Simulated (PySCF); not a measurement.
Gas-phase reaction: 2 N2 + 3 SiH4 + Si = 4 H2SiNH

Energies from PySCF, thermal terms from the rigid-rotor harmonic-oscillator model, ideal gas at 1 bar. † marks an energy on the PBE0/def2-TZVP geometry and frequencies; other levels use their own. MP2 and CCSD(T) freeze the core. 6-31G* has spherical d functions here. Open shells (unrestricted): Si (multiplicity 3, electronic degeneracy 9); the rest are closed-shell singlets. Spin-orbit splitting is ignored; it lowers the true energy and changes the entropy of Si. B3LYP is the form with VWN-RPA correlation. H2SiNH: computed as isolated molecules; such fragments, hydroxides, amides, oligomers or adducts are transient or little studied in the gas. MP2 isn't extrapolated to the basis-set limit; its ΔH°(298 K) is 268.7 kJ in def2-SVP and 119.3 kJ in def2-TZVPP. CCSD(T) isn't extrapolated to the basis-set limit; its ΔH°(298 K) is 300.1 kJ in def2-SVP and 164.6 kJ in def2-TZVPP. The harmonic model lacks anharmonicity and excited electronic states, which grow with temperature; levels with a mode under 35 cm⁻¹ are left out. Warning, large T1 diagnostic: H2SiNH (CCSD(T)/def2-SVP†).

ΔH° and ΔS° at 298 K: B3LYP/6-31G* 210 kJ, -184 J/K; CCSD(T)/def2-SVP† 300 kJ, -183 J/K; M06-2X/def2-TZVP† 127 kJ, -183 J/K; MP2/def2-TZVPP† 119 kJ, -183 J/K; PBE/def2-TZVP† 65 kJ, -183 J/K.

### Question
With the heat capacities included, give log10 K (1 bar) at 600, 800, 1800, 2000, 2500 K from B3LYP/6-31G*, CCSD(T)/def2-SVP†, M06-2X/def2-TZVP†, MP2/def2-TZVPP†, PBE/def2-TZVP†.

### Answer
```tsv
T (K)	B3LYP/6-31G*	CCSD(T)/def2-SVP†	M06-2X/def2-TZVP†	MP2/def2-TZVPP†	PBE/def2-TZVP†
600	-27.8	-35.6	-20.6	-19.9	-15.2
800	-23.2	-29.0	-17.7	-17.2	-13.7
1800	-15.3	-17.9	-12.8	-12.6	-11.0
2000	-14.7	-17.0	-12.4	-12.2	-10.8
2500	-13.5	-15.3	-11.7	-11.5	-10.4
```
